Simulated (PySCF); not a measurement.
Gas-phase reaction: ZrCl4 + 4 BrCl = ZrBr4 + 4 Cl2

Computed with PySCF and rigid-rotor harmonic-oscillator thermochemistry at 1 bar. † marks an energy on the PBE0/def2-TZVP geometry and frequencies. CCSD(T) freezes the core. All species are closed-shell singlets. Zr: scalar-relativistic def2 core potential, no spin-orbit coupling. Br: all electrons, no relativistic terms. CCSD(T) isn't extrapolated to the basis-set limit.

PBE0/def2-SVP† gives ΔH°(298 K) = 214 kJ.

Problem. What do CCSD(T)/def2-SVP†, PBE0/def2-QZVP†, LDA/def2-TZVP† give?

Solution. CCSD(T)/def2-SVP†: 186 kJ; PBE0/def2-QZVP†: 162 kJ; LDA/def2-TZVP†: 147 kJ. For scale, ΔH°(298 K) is 214 kJ at this level, 165 kJ at ωB97M-V/def2-TZVP†, and runs from 91 to 214 kJ over the 17 levels computed.
